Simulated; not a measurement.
This concerns the energy of the free Bi2Pd(001) layer (cell A) over Bi2Pd (I4/mmm). Reaction: Bi2Pd (I4/mmm) → cell A. The sign is products less reactants. The value is per atom of the right-hand side.

Cell A: a layer of Bi2Pd (I4/mmm), 3 atoms, square cell of 3.37 Å (11.3 Å²), symmetry P4/mmm within 0.02 Å, 3.6 Å thick under 16 Å of vacuum, in-plane vectors held at the crystal's; planes from bottom to top: Bi | Pd | Bi; all atoms within 0.5 Å of the crystal's sites, in a cell too small to show a reconstruction; the host is a cell whose start was taken from, or built on, an entry of a structure database, and that this text hasn't matched to a measured one; spin state with PBE: run without spin, k-point mesh 14×14×1.
```
CELL_PARAMETERS angstrom
      3.36844     0.00000     0.00000
      0.00000     3.36844     0.00000
      0.00000     0.00000    19.36869
ATOMIC_POSITIONS crystal
  Bi 0.00000 0.00000 0.40827
  Bi 0.00000 0.00000 0.59173
  Pd 0.50000 0.50000 0.50000
```

Reference: Bi2Pd (I4/mmm), 3 atoms in the cell, the relaxed perfect crystal repeated, atoms not moved again; this is a cell whose start was taken from, or built on, an entry of a structure database, and that this text hasn't matched to a measured one, k-point mesh 14×14×7 on the run's own vectors.

All numbers come from an electronic-structure code, plane waves with PAW, the program's default PAW set, cutoff 420 eV, 500 eV for r2SCAN. The structures are at rest with PBE+D3(BJ), within the held lattices; other levels are single points on them. Neutral cells; Fermi-Dirac smearing of at most 0.10 eV in the solids, energies taken to zero width. The lattices are those relaxed with PBE+D3(BJ), so at other levels the solids can be strained, which adds to the spread. A dispersion term (D3(BJ), or D4 for r2SCAN) was computed beside these levels and is taken off wherever the name lacks it. Static lattices, no vibrational contributions. The runs are scalar-relativistic, without spin-orbit coupling.

Task: Estimate the value that r2SCAN returns for this input.

Result: 70 meV/atom, for Bi2Pd (I4/mmm) → cell A.

Task: How does the value move with the functional?

Result: 
| Functional | value (meV/atom) | less r2SCAN |
|---|---|---|
| PBE | 63 | -7 |
| r2SCAN+D4 | 139 | 69 |

The levels shown span 76 meV/atom, from PBE (63) to r2SCAN+D4 (139).
